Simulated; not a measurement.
## SnGeH2 (chair-type functionalised monolayer): G0W0 under other settings

A base run on SnGeH2 (chair-type functionalised monolayer), then changed inputs.

Program: an electronic-structure code. Level of theory: G0W0 on PBE, plane waves, PAW; PAW set soft_1. Results are calculated unless marked as measured.

### 1. The structure

The cell holds 4 atoms: 1 Ge, 1 Sn and 2 H. Cell: a = 4.397 Å, b = 4.397 Å, c = 31.300 Å, α = 90.0°, β = 90.0°, γ = 120.0°. Vacuum lies along c.

Coordinates:

```cif
data_structure
_symmetry_space_group_name_H-M 'P 1'
_symmetry_Int_Tables_number 1
_cell_length_a 4.3971
_cell_length_b 4.3971
_cell_length_c 31.3000
_cell_angle_alpha 90.000
_cell_angle_beta 90.000
_cell_angle_gamma 120.000
_cell_volume 524.09
loop_
_atom_site_label
_atom_site_type_symbol
_atom_site_fract_x
_atom_site_fract_y
_atom_site_fract_z
_atom_site_occupancy
Ge1 Ge 0.33333 0.66667 0.51531 1
Sn2 Sn 0.66667 0.33333 0.49049 1
H3 H 0.33333 0.66667 0.56497 1
H4 H 0.66667 0.33333 0.43503 1
```

The structure was relaxed with PBE. The runs that relaxed it are not among those shown. The Coulomb interaction is cut off across the vacuum.

### 2. The base run: 6×6×1 mesh, 472 empty bands, screening to 54 eV, PAW set soft_1 files

Now the one-shot GW correction: screening in the RPA, then the self-energy of the levels asked for. This step takes PAW set soft_1 files.

Contents of input.yaml:

```yaml
crystal:
  lattice:
    - [4.397073052, 0.0, 0.0]
    - [-2.198536526, 3.8079769653, 0.0]
    - [0.0, 0.0, 31.3]
  atoms:
    - { symbol: Ge, position: [0.3333333333, 0.6666666667, 0.5153142298] }
    - { symbol: Sn, position: [0.6666666667, 0.3333333333, 0.4904890664] }
    - { symbol: H, position: [0.3333333333, 0.6666666667, 0.5649653993] }
    - { symbol: H, position: [0.6666666667, 0.3333333333, 0.4350346007] }
  periodic: [true, true, false]
kpoints:
  mp_grid: { grid: [6, 6, 1] }
hamiltonian:
  xc: pbe
  pseudopotentials: { kind: paw, paw: { folder: soft_1 } }
scf:
  occupations: { method: fixed }
gw:
  n_empty_bands: 472
  ecut_chi: 54.0
  qp_bands: [v2, c2]
  qp_kpoints: band_edges
  screening: { model: contour_deformation }
```

Started as:

```console
$ dft run input.yaml --threads 8 --pin off --max-ram 17510MiB --backend cpu --events-out ev --progress --plain --runs-dir out
```

Numbers of over 12 decimals in the logs are rounded to 6 here.

The program printed:

```text
Engine: dft, x86_64-unknown-linux-gnu
Pseudopotentials: kind: paw
Pseudopotential: Ge, paw, valence charge 14, recommended cutoff 420 eV (normal), soft_1/Ge.paw
Pseudopotential: Sn, paw, valence charge 14, recommended cutoff 420 eV (normal), soft_1/Sn.paw
Pseudopotential: H, paw, valence charge 1, recommended cutoff 420 eV (normal), soft_1/H.paw
Functional definition: PBE
  parameter kappa = 0.804
  parameter beta = 0.066725
  exchange = pbe_x(kappa = kappa, mu = beta*pi^2/3)
  correlation = pbe_c(beta = beta)
Crystal: 4 atoms, lattice volume = 524.086 Å³
Basis set: ecut = 420 eV, 10383 PW (Γ)
Bands: 19, of which v1, the nominal top of the filled ones, is band 15 counted from 1 (14 counted from 0)
Symmetry: 6 space group operations
Space group: P3m1 (ITA 156), of the structure as read, at distance tolerance 8.1e-5 Å
k-points: 7 of 36 (time reversal used)
Non-local potential: Ge, projectors of the file, l = 0: 2, l = 1: 2, l = 2: 3, l = 3: 1
Non-local potential: Sn, projectors of the file, l = 0: 2, l = 1: 2, l = 2: 2, l = 3: 1
Non-local potential: H, projectors of the file, l = 0: 2, l = 1: 1
PAW form: soft (Blöchl's): semilocal exchange-correlation on the pseudo side does not see the compensation charge
PAW one-centre angular grid: Ge, 590 points (default); XC on 64 Gauss nodes
PAW one-centre angular grid: Sn, 590 points (default); XC on 64 Gauss nodes
PAW one-centre angular grid: H, 110 points (default); XC on 64 Gauss nodes
Initial density: superposition of atomic densities (neutral atoms: chi_scale 0, normalization atom)
Initial wavefunctions: pseudopotential atomic-orbital guess
Functional: x = pbe(κ = 0.804, μ = 0.219515), c = pbe(β = 0.066725)
SCF iter   1: F=—  HF=-10350.926644 eV  |F-HF|=—  |Δ(HF+E_count)|=         —  Δρ=1.97e-2  dr2=1.99e0  ethr=3.10e-3  ⟨swp⟩=5.9  Hψ=682  notcnv=0  defer=13
preconditioner: auto → Resta (q_TF=auto, 1.694 Å⁻¹)  ε∞=1.3  [insulator: Δε(μ)=0.696 eV  Ē_g=8.738 eV  n_scr=34 (ndim 8)  ℏωp=5.1 eV  f_vac=0.790  ε∞_Penn≈1.3  vacuum switching on, ρ_ref=5.5e-3 e/Å³]
SCF iter   2: F=—  HF=-10350.403279 eV  |F-HF|=—  |Δ(HF+E_count)|=   5.23e-1  Δρ=7.34e-3  dr2=2.90e-1  ethr=3.10e-3  ⟨swp⟩=3.3  Hψ=259  notcnv=0  defer=12
SCF iter   3: F=—  HF=-10350.352376 eV  |F-HF|=—  |Δ(HF+E_count)|=   5.09e-2  Δρ=2.16e-3  dr2=1.10e-1  ethr=9.67e-4  ⟨swp⟩=4.1  Hψ=232  notcnv=0  defer=12
SCF iter   4: F=—  HF=-10350.335260 eV  |F-HF|=—  |Δ(HF+E_count)|=   1.71e-2  Δρ=1.02e-3  dr2=2.03e-2  ethr=3.68e-4  ⟨swp⟩=4.4  Hψ=240  notcnv=0  defer=12
SCF iter   5: F=—  HF=-10350.332262 eV  |F-HF|=—  |Δ(HF+E_count)|=   3.00e-3  Δρ=3.98e-4  dr2=1.10e-3  ethr=6.77e-5  ⟨swp⟩=3.4  Hψ=223  notcnv=0  defer=14
[...]
E_kinetic    = 285.536857
  E_local      = -37291.526137  (includes V_loc(G=0)·N_el)
  E_nonlocal   = 364.179419
  E_hartree    = 18393.272962
  E_xc         = -213.242016
  E_vxc        = -165.607892  (∫ρ·V_xc dr)
  E_paw        = -6385.596114  (= ΣΔE_a)
  E_vpaw       = -619.309480  (= ΣTr[D̂ρ^β])
  E_aug_tail   = -0.001499  (compensation charges beyond the density's cutoff)
  E_ewald      = 14497.044171
  E_smearing   = -0.000000  (= −TS)
  E_closure    = -0.000000  (closes the sum)
  Σ components = -10350.332358   (vs F -10350.332358, Δ=0.00e0)
--- Band table (eV; the first three rows and the last of 7) ---
  k-point 0: bands = [... 11 lower, -10.6569, -7.2343, -4.9672, -4.9672, -4.3584, -1.2106, -1.1677, -1.1677]
  k-point 1: bands = [... 11 lower, -10.7338, -7.2883, -6.7606, -5.4099, -2.9576, -1.2366 (-1.2366°), -0.9747, -0.3682]
  k-point 2: bands = [... 11 lower, -11.2481, -8.0153, -7.3667, -6.0367, -3.1018, -1.0078, -0.5994, 0.4554]
  k-point 6: bands = [... 11 lower, -12.1599, -7.9204, -7.7018, -7.5603, -0.7769, -0.7682, -0.7656, 0.7168]
  ° read free of the cell's end (the report's vacuum.weakly_bound_levels)
--- G₀W₀: contour deformation, 7 samples at zero and on the imaginary axis and 2 off it, 36 q-points, 472 empty bands' worth ---
  eigenvalues of the whole cell's RPA ε∞ on this k-mesh (on a slab, of 1 + 4πα/V) = 1.1173, 12.5997, 12.5997; static W/v taken at q = 0 is 0.309513
  gw.qp_kpoints: band_edges: 5 of 7 stored k-points solved, in 1 pass; an edge of the gap read off the rows below is read off those points alone
    valence top: of the k-points left out ik 5 came nearest to being solved in a further pass, in band 15 (counted from 1, as in the quasiparticle table): it holds the edge there only if its correction is more favourable than any solved in that band by at least 2.003 eV; those differ by 0.090 eV
    conduction bottom: of the k-points left out ik 5 came nearest to being solved in a further pass, in band 16 (counted from 1, as in the quasiparticle table): it holds the edge there only if its correction is more favourable than any solved in that band by at least 2.418 eV; those differ by 0.140 eV
    ik  band        ε_KS         Σx   Σc(E_QP)       V_xc       Z   E_QP_lin       E_QP  E_QP is
     0    14     -4.9672   -14.4191     0.9614   -13.2326  0.6294    -5.2011    -5.1923  root
     0    15     -4.9672   -14.4191     0.9614   -13.2326  0.6294    -5.2011    -5.1923  root
     0    16     -4.3584   -10.1822    -2.8346   -13.3852  0.6400    -3.9614    -3.9900  root
     0    17     -1.2106    -4.0000    -2.9655    -7.2957  0.6630    -0.8586    -0.8803  root
     1    14     -6.7606   -14.3138     1.6115   -12.4139  0.6036    -7.0668    -7.0490  root
     1    15     -5.4099   -14.2142     1.1158   -12.8428  0.6249    -5.6772    -5.6655  root
     1    16     -2.9576    -8.9897    -3.2288   -12.5555  0.6317    -2.5974    -2.6206  root
     1    17     -1.2366    -6.0303    -3.4518    -9.7907  0.6389    -0.9095    -0.9281  root
[...]
4    14     -7.3478   -15.4171     2.7571   -12.1413  0.6004    -7.9369    -7.8665  root
     4    15     -6.3024   -13.8000     1.4636   -12.0216  0.6129    -6.6369    -6.6172  root
     4    16     -1.8362    -8.5691    -3.7940   -12.7651  0.6161    -1.3966    -1.4341  root
     4    17     -1.3858    -5.8282    -3.4352    -9.5141  0.6362    -1.1205    -1.1351  root
[key lines of the parts left out:]
SCF converged after 9 iterations
Free energy (F): -10350.332358 eV
Fermi energy:    -4.967247 eV
```

Wall time 79 s (8 threads of INTEL XEON PLATINUM 8581C at 2.10GHz (Emerald Rapids), shared host); peak memory 10 GiB.

Reading the cycles: dr2 is the Hartree energy of the density residual (eV), the measure of convergence; HF is the Harris–Foulkes estimate of the energy, which meets the free energy F at convergence.

This step gave:

- bands summed: 487
- plane waves in the screening matrix: 499
- q-points in the mesh: 36
- G0W0 gap on the mesh: 1.202 eV
- k of the valence top: 0, 0, 0
- k of the conduction bottom: 0, 0, 0
- starting gap on the mesh: 0.6089 eV
- Z at the valence top: 0.6294
- Z at the conduction bottom: 0.6400
- least direct G0W0 gap on the computed points: 1.202 eV

The gap on the mesh goes from 0.61 eV to 1.20 eV, a correction of +0.59 eV. Between the two edge states, bare exchange in place of the xc potential would open the gap by 4.39 eV, and correlation takes back 3.80 eV.

### 3. Variant: frequency model

input.yaml: that of step 2 with these lines changed.

```diff
@@ -23,2 +23,2 @@
   qp_kpoints: band_edges
-  screening: { model: contour_deformation }
+  screening: { model: godby_needs }
```

The program printed:

```text
[...]
Crystal: 4 atoms, lattice volume = 524.086 Å³
Basis set: ecut = 420 eV, 10383 PW (Γ)
Bands: 19, of which v1, the nominal top of the filled ones, is band 15 counted from 1 (14 counted from 0)
[... 1 set-up line left out ...]
[...]
k-points: 7 of 36 (time reversal used)
[...]
SCF iter   1: F=—  HF=-10350.926644 eV  |F-HF|=—  |Δ(HF+E_count)|=         —  Δρ=1.97e-2  dr2=1.99e0  ethr=3.10e-3  ⟨swp⟩=5.9  Hψ=682  notcnv=0  defer=13
[...]
SCF iter   9: F=-10350.332358 eV  HF=-10350.332358 eV  |F-HF|=2.85e-8  |Δ(HF+E_count)|=   3.49e-8  Δρ=1.89e-6  dr2=1.72e-8  ethr=3.33e-10  ⟨swp⟩=13.9  Hψ=716  notcnv=0
SCF 1 converged in 9 iterations: F = -10350.332358 eV  dr2 = 1.72e-8
[...]
NSCF: frozen V_eff on 7 k-points
G₀W₀ screening: q 1/7
[... further progress lines ...]
SCF converged after 9 iterations
Free energy (F): -10350.332358 eV
[...]
Internal energy: -10350.332358 eV  (E = F + TS)
E sigma→0 (E₀):  -10350.332358 eV
Fermi energy:    -4.967247 eV
[...]
--- Band table (eV; the first three rows and the last of 7) ---
  k-point 0: bands = [... 11 lower, -10.6569, -7.2343, -4.9672, -4.9672, -4.3584, -1.2106, -1.1677, -1.1677]
  k-point 1: bands = [... 11 lower, -10.7338, -7.2883, -6.7606, -5.4099, -2.9576, -1.2366 (-1.2366°), -0.9747, -0.3682]
  k-point 2: bands = [... 11 lower, -11.2481, -8.0153, -7.3667, -6.0367, -3.1018, -1.0078, -0.5994, 0.4554]
  k-point 6: bands = [... 11 lower, -12.1599, -7.9204, -7.7018, -7.5603, -0.7769, -0.7682, -0.7656, 0.7168]
  ° read free of the cell's end (the report's vacuum.weakly_bound_levels)
--- G₀W₀: ω_p = 30.3548 eV, 36 q-points, 472 empty bands' worth ---
[...]
GN-PPA: 3891248/8025805 pairs with Re ω̃² < 0 across q-mesh
[...]
0    14     -4.9672   -14.4191     0.8681   -13.2326  0.7500    -5.2871    -5.2855  root
     0    15     -4.9672   -14.4191     0.8681   -13.2326  0.7500    -5.2871    -5.2855  root
     0    16     -4.3584   -10.1822    -2.7403   -13.3852  0.7582    -3.8923    -3.8956  root
     0    17     -1.2106    -4.0000    -2.9093    -7.2957  0.7908    -0.8215    -0.8242  root
     1    14     -6.7606   -14.3138     1.4613   -12.4139  0.7415    -7.2028    -7.1993  root
     1    15     -5.4099   -14.2142     1.0055   -12.8428  0.7478    -5.7779    -5.7758  root
     1    16     -2.9576    -8.9897    -3.1565   -12.5555  0.7558    -2.5454    -2.5483  root
     1    17     -1.2366    -6.0303    -3.3809    -9.7907  0.7688    -0.8544    -0.8572  root
[...]
4    14     -7.3478   -15.4171     2.5034   -12.1413  0.7385    -8.1322    -8.1202  root
     4    15     -6.3024   -13.8000     1.3082   -12.0216  0.7435    -6.7765    -6.7726  root
     4    16     -1.8362    -8.5691    -3.6616   -12.7651  0.7506    -1.2962    -1.3017  root
     4    17     -1.3858    -5.8282    -3.3898    -9.5141  0.7688    -1.0880    -1.0897  root
```

It took 82 s on 8 threads; peak memory 10 GiB; 10 min of CPU time.

The G0W0 gap on the mesh is 1.390 eV.

Against the base:

| setting | base | variant |
| --- | --- | --- |
| frequency model | contour deformation | plasmon pole |

| quantity | variant | base |
| --- | --- | --- |
| starting gap on the mesh | 0.609 | 0.609 |
| G0W0 gap on the mesh | 1.390 | 1.202 |
| least direct G0W0 gap on the computed points | 1.390 | 1.202 |
| Z at the valence top | 0.750 | 0.629 |
| Z at the conduction bottom | 0.758 | 0.640 |

### 4. Outcome

| Property | Result |
| --- | --- |
| base | 1.20 eV, 79 s |
| frequency model | 1.39 eV, 82 s |

Frequency model: the gap moves by +0.19 eV. All runs here use a coarse mesh and modest cutoffs; they test settings and are not final values. The mesh in the plane is coarse for a sheet; gap and any exciton binding can still move on denser ones. The many-body steps are scalar-relativistic: spin-orbit coupling is not in them.

[Paths, hosts, dates, memory and timing lines, banners, echoed tables and standing remarks are left out of the program output.]

[Logs are printed without paths, hosts, clocks, repeated set-up lines and the standing remarks that a program may print on its own settings, such as how far it seeks lower states.]

[Runs of the session that timed out or met a known fault of the program may be left out.]

[Cells called generated may have been cut or substituted from an entry of the Crystallography Open Database or the Materials Project.]

[Hosts, paths, dates, database ids (printed as entryN), source tags and the programs' standing remarks are cut or masked in the printed files.]
